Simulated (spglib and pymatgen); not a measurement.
Space group Fm-3m (No. 225); a = 11.9695 Å, b = 11.9695 Å, c = 11.9695 Å, α = 90.00°, β = 90.00°, γ = 90.00°

```tsv
atom	site	symmetry	x	y	z
Cs	8c	-43m	0.2500	0.2500	0.2500
Tl	4b	m-3m	0.5000	0.5000	0.5000
Sb	4a	m-3m	0.0000	0.0000	0.0000
Br	24e	4m.m	0.0000	0.0000	0.2355
```

### Question
How many optical modes are there at Γ, of which symmetry, and which show in IR and Raman spectra?

### Answer
Point group m-3m, 10 atoms in the primitive cell, 30 modes. Γ = A1g + Eg + T1g + 2T2g + 5T1u + T2u. Acoustic: T1u. IR active: 4T1u. Raman active: A1g + Eg + 2T2g. Silent: T1g + T2u. (Labels as in phonopy's character tables, standard setting.)

Structure: Materials Project mp-1112108, relaxed with DFT. Worked out with spglib and pymatgen to 0.01 Å.
